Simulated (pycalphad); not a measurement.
CALPHAD calculation (pycalphad, COST 507 light-alloy database (1999)), 1 atm. The database dates from 1999; later assessments differ in places, in temperatures and in the compounds included. Phase fractions are per mole of atoms.

Problem. Give the equilibrium state of Zr-2.85Sn (at.%) at 1000 K.

Solution. 
```
T = 1000.00 K, P = 101325 Pa, N = 1 mol of atoms
G = -60954 J/mol, H = 14889 J/mol, S = 75.84 J/(mol K)  (SER reference)
chemical potentials (J/mol): Zr -53575, Sn -312501
phase             fraction      x(Zr)      x(Sn)
HCP_A3              0.9377     0.9829     0.0171
SNZR4               0.0623     0.8000     0.2000
```

Problem. Give the equilibrium state of Zr-2.85Sn (at.%) at 1200 K.

Solution. 
```
T = 1200.00 K, P = 101325 Pa, N = 1 mol of atoms
G = -76890 J/mol, H = 24754 J/mol, S = 84.70 J/(mol K)  (SER reference)
chemical potentials (J/mol): Zr -69371, Sn -333216
phase             fraction      x(Zr)      x(Sn)
BCC_A2              0.5033     0.9813     0.0187
HCP_A3              0.4967     0.9615     0.0385
```

Database names, with the compositions (at.%) that they take in these runs: SNZR4: Zr 80 Sn 20. BCC_A2 is bcc; HCP_A3 is hcp.
